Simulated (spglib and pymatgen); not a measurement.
```
CELL_PARAMETERS angstrom
      7.62164     0.00000     0.00000
      0.00000    14.29310     0.00000
     -0.38789     0.00000     7.19302
ATOMIC_POSITIONS crystal
  In 0.20376 0.02346 0.87038
  In 0.79624 0.97654 0.12962
  In 0.79624 0.52346 0.62962
  In 0.20376 0.47654 0.37038
  In 0.17911 0.31050 0.87036
  In 0.82089 0.68950 0.12964
  In 0.82089 0.81050 0.62964
  In 0.17911 0.18950 0.37036
  Te 0.84576 0.99865 0.74176
  Te 0.15424 0.00135 0.25824
  Te 0.15424 0.49865 0.75824
  Te 0.84576 0.50135 0.24176
  Te 0.38891 0.17188 0.72039
  Te 0.61109 0.82812 0.27961
  Te 0.61109 0.67188 0.77961
  Te 0.38891 0.32812 0.22039
  Cl 0.93684 0.23454 0.01491
  Cl 0.06316 0.76546 0.98509
  Cl 0.06316 0.73454 0.48509
  Cl 0.93684 0.26546 0.51491
  Cl 0.60855 0.39866 0.72309
  Cl 0.39145 0.60134 0.27691
  Cl 0.39145 0.89866 0.77691
  Cl 0.60855 0.10134 0.22309
```

**Question.** Give it as an XYZ file.

**Answer.** 
```xyz
24
Lattice="7.6216 0.0000 0.0000 0.0000 14.2931 0.0000 -0.3879 0.0000 7.1930" Properties=species:S:1:pos:R:3 pbc="T T T"
In     1.2154     0.3353     6.2607
In     6.0184    13.9578     0.9324
In     5.8244     7.4819     4.5289
In     1.4093     6.8112     2.6642
In     1.0275     4.4380     6.2605
In     6.2062     9.8551     0.9325
In     6.0123    11.5846     4.5290
In     1.2215     2.7085     2.6640
Te     6.1584    14.2738     5.3355
Te     1.0754     0.0193     1.8575
Te     0.8815     7.1273     5.4540
Te     6.3523     7.1658     1.7390
Te     2.6847     2.4567     5.1818
Te     4.5491    11.8364     2.0112
Te     4.3551     9.6032     5.6077
Te     2.8786     4.6899     1.5853
Cl     7.1345     3.3523     0.1072
Cl     0.0993    10.9408     7.0858
Cl     0.2932    10.4989     3.4893
Cl     6.9405     3.7942     3.7038
Cl     4.3577     5.6981     5.2012
Cl     2.8761     8.5950     1.9918
Cl     2.6821    12.8446     5.5883
Cl     4.5516     1.4485     1.6047
```

Coordinates from mp-504630 of the Materials Project (computed, not measured). (spglib and pymatgen; tolerance 0.01 Å.)
